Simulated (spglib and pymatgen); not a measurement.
```
Dy2Fe2Si2C
1.0
    5.27351    -1.96130     0.00000
    5.27351     1.96130     0.00000
   -4.26919     0.00000     5.19298
Dy Fe Si C
2 2 2 1
Cartesian
  9.04315   0.00000   1.07173
 -2.76531   0.00000   4.12126
  4.85218   0.00000   3.09221
  1.42566   0.00000   2.10077
  0.22021   0.00000   4.06662
  6.05762   0.00000   1.12636
  3.13892   0.00000   2.59649
```

Give the reciprocal lattice vectors (with 2π) and the volume of the Brillouin zone.

rows in 1/Å:
```
 0.5957  -1.6018   0.4898
 0.5957   1.6018   0.4898
 0.0000   0.0000   1.2099
```

Zone volume 2.309 Å⁻³.

How many irreducible k-points remain of a Γ-centred 10×10×8 mesh, with time reversal?

227 of 800.

The structure is the DFT-relaxed one (GGA, GGA+U or r2SCAN) of Materials Project entry mp-11705. By spglib and pymatgen, symprec 0.01 Å.
